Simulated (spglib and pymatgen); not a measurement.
Space group P6₃/mmc (No. 194); a = b = 9.982 Å, c = 3.759 Å, α = β = 90.00°, γ = 120.00°

| atom | site | symmetry | x | y | z |
|---|---|---|---|---|---|
| Tb | 2d | -6m2 | 0.6667 | 0.3333 | 0.2500 |
| Br | 6h | mm2 | 0.2112 | 0.4225 | 0.2500 |

Problem. Which lines does a powder of this crystal give with Co Kα radiation (λ = 1.79026 Å)?

Solution. Simulated powder pattern, Co Kα, λ = 1.79026 Å (kinematic, ideal powder, no thermal factors, no anomalous dispersion; the 30 strongest lines at most, above 1 %, up to 2θ = 90°):

```json
[
 {"2θ (°)": "11.89", "I/Imax (%)": "100", "hkl": "(1 0 -1 0)"},
 {"2θ (°)": "20.66", "I/Imax (%)": "39", "hkl": "(1 1 -2 0)"},
 {"2θ (°)": "23.90", "I/Imax (%)": "54", "hkl": "(2 0 -2 0)"},
 {"2θ (°)": "31.80", "I/Imax (%)": "7.1", "hkl": "(2 1 -3 0)"},
 {"2θ (°)": "36.79", "I/Imax (%)": "90", "hkl": "(2 0 -2 1)"},
 {"2θ (°)": "42.04", "I/Imax (%)": "20", "hkl": "(2 2 -4 0)"},
 {"2θ (°)": "42.56", "I/Imax (%)": "36", "hkl": "(2 1 -3 1)"},
 {"2θ (°)": "43.84", "I/Imax (%)": "17", "hkl": "(3 1 -4 0)"},
 {"2θ (°)": "46.08", "I/Imax (%)": "25", "hkl": "(3 0 -3 1)"},
 {"2θ (°)": "52.56", "I/Imax (%)": "31", "hkl": "(3 1 -4 1)"},
 {"2θ (°)": "53.66", "I/Imax (%)": "11", "hkl": "(3 2 -5 0)"},
 {"2θ (°)": "56.65", "I/Imax (%)": "8.9", "hkl": "(4 1 -5 0)"},
 {"2θ (°)": "56.88", "I/Imax (%)": "9.0", "hkl": "(0002)"},
 {"2θ (°)": "57.08", "I/Imax (%)": "13", "hkl": "(4 0 -4 1)"},
 {"2θ (°)": "58.33", "I/Imax (%)": "3.9", "hkl": "(1 0 -1 2)"},
 {"2θ (°)": "61.17", "I/Imax (%)": "4.7", "hkl": "(1 1 -2 2)"},
 {"2θ (°)": "62.36", "I/Imax (%)": "2.2", "hkl": "(5 0 -5 0)"},
 {"2θ (°)": "62.57", "I/Imax (%)": "7.9", "hkl": "(2 0 -2 2)"},
 {"2θ (°)": "64.13", "I/Imax (%)": "2.1", "hkl": "(4 1 -5 1)"},
 {"2θ (°)": "65.10", "I/Imax (%)": "15", "hkl": "(3 3 -6 0)"},
 {"2θ (°)": "66.45", "I/Imax (%)": "3.0", "hkl": "(4 2 -6 0)"},
 {"2θ (°)": "69.48", "I/Imax (%)": "3.7", "hkl": "(5 0 -5 1)"},
 {"2θ (°)": "70.41", "I/Imax (%)": "4.1", "hkl": "(5 1 -6 0)"},
 {"2θ (°)": "73.19", "I/Imax (%)": "8.0", "hkl": "(2 2 -4 2)"},
 {"2θ (°)": "74.47", "I/Imax (%)": "7.4", "hkl": "(3 1 -4 2)"},
 {"2θ (°)": "77.18", "I/Imax (%)": "20", "hkl": "(5 1 -6 1)"},
 {"2θ (°)": "82.01", "I/Imax (%)": "7.0", "hkl": "(3 2 -5 2)"},
 {"2θ (°)": "83.41", "I/Imax (%)": "3.7", "hkl": "(6 0 -6 1)"},
 {"2θ (°)": "84.48", "I/Imax (%)": "6.0", "hkl": "(4 1 -5 2)"},
 {"2θ (°)": "89.40", "I/Imax (%)": "1.8", "hkl": "(5 0 -5 2)"}
]
```

Coordinates from mp-863746 of the Materials Project (computed, not measured). Worked out with spglib and pymatgen to 0.01 Å.
